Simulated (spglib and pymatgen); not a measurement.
**VReO₄: one structure**

Space group C2/m (No. 12); a = 9.392 Å, b = 5.622 Å, c = 4.729 Å, α = γ = 90.00°, β = 91.47°

| atom | site | symmetry | x | y | z |
|---|---|---|---|---|---|
| V | 4i | m | 0.2370 | 0.5000 | 0.0073 |
| Re | 4h | 2 | 0.5000 | 0.2801 | 0.5000 |
| O | 4i | m | 0.1184 | 0.0000 | 0.2808 |
| O | 4i | m | 0.0948 | 0.5000 | 0.3093 |
| O | 8j | 1 | 0.3541 | 0.2591 | 0.2012 |

Task: Which reflections appear in the electron diffraction pattern down [101]?

Result: one of each Friedel pair, out to 0.94 1/Å (kinematic intensities, thin crystal, no double diffraction; above 0.5 % of the strongest):

```tsv
hkl	g (1/Å)	d (Å)	I (%)
1 1 -1	0.294	3.399	4.5
1 -1 -1	0.294	3.399	4.5
020	0.356	2.811	13
1 3 -1	0.583	1.716	12
1 -3 -1	0.583	1.716	12
2 2 -2	0.588	1.699	84
2 -2 -2	0.588	1.699	84
040	0.712	1.405	100
3 3 -3	0.883	1.133	5.2
3 -3 -3	0.883	1.133	5.2
1 5 -1	0.920	1.087	11
1 -5 -1	0.920	1.087	11
4 0 -4	0.937	1.067	17
```

Structure: Materials Project mp-1276532, relaxed with DFT. Worked out with spglib and pymatgen to 0.01 Å.
